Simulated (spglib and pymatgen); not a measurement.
Space group Pnma (No. 62); a = 5.333 Å, b = 5.294 Å, c = 16.643 Å, α = 90.00°, β = 90.00°, γ = 90.00°

```csv
atom,site,symmetry,x,y,z
Ho,4c,.m.,0.0163,0.7500,0.1381
Ho,4c,.m.,0.0138,0.2500,0.3534
P,8d,1,0.2940,0.0378,0.0029
S,4c,.m.,0.0150,0.7500,0.3110
S,4c,.m.,0.0102,0.2500,0.1842
```

Q: How many optical modes are there at Γ, of which symmetry, and which show in IR and Raman spectra?

A: Point group mmm, 24 atoms in the primitive cell, 72 modes. Γ = 11Ag + 7B1g + 11B2g + 7B3g + 7Au + 11B1u + 7B2u + 11B3u. Acoustic: B1u + B2u + B3u. IR active: 10B1u + 6B2u + 10B3u. Raman active: 11Ag + 7B1g + 11B2g + 7B3g. Silent: 7Au. (Labels as in phonopy's character tables, standard setting.)

Structure: Materials Project mp-1190574, relaxed with DFT. (spglib and pymatgen; tolerance 0.01 Å.)
